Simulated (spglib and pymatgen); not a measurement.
Space group P4/mmm (No. 123); a = b = 4.140 Å, c = 4.152 Å, α = β = γ = 90.00°

```tsv
atom	site	symmetry	x	y	z
Ce	1a	4/mmm	0.0000	0.0000	0.0000
Pd	2e	mmm.	0.0000	0.5000	0.5000
Pt	1c	4/mmm	0.5000	0.5000	0.0000
```

In the conventional cell, repeated periodically, the Pd atom at (0.0000, 0.5000, 0.5000) of the first cell is replaced by Sc; no atom relaxes.

Which space group has the crystal after this change?

Orthorhombic, point group mmm (order 8, from 16), Pearson symbol oP4. (No energy is implied.) Sites in one of the equivalent settings:

Space group Pmmm (No. 47); a = 4.140 Å, b = 4.140 Å, c = 4.152 Å, α = 90.00°, β = 90.00°, γ = 90.00°

```json
[
 {"atom": "Ce", "site": "1a", "symmetry": "mmm", "x": "0.0000", "y": "0.0000", "z": "0.0000"},
 {"atom": "Pd", "site": "1d", "symmetry": "mmm", "x": "0.5000", "y": "0.0000", "z": "0.5000"},
 {"atom": "Sc", "site": "1g", "symmetry": "mmm", "x": "0.0000", "y": "0.5000", "z": "0.5000"},
 {"atom": "Pt", "site": "1f", "symmetry": "mmm", "x": "0.5000", "y": "0.5000", "z": "0.0000"}
]
```

The structure is the DFT-relaxed one (GGA, GGA+U or r2SCAN) of Materials Project entry mp-1226474. Analysis: spglib and pymatgen, 0.01 Å.
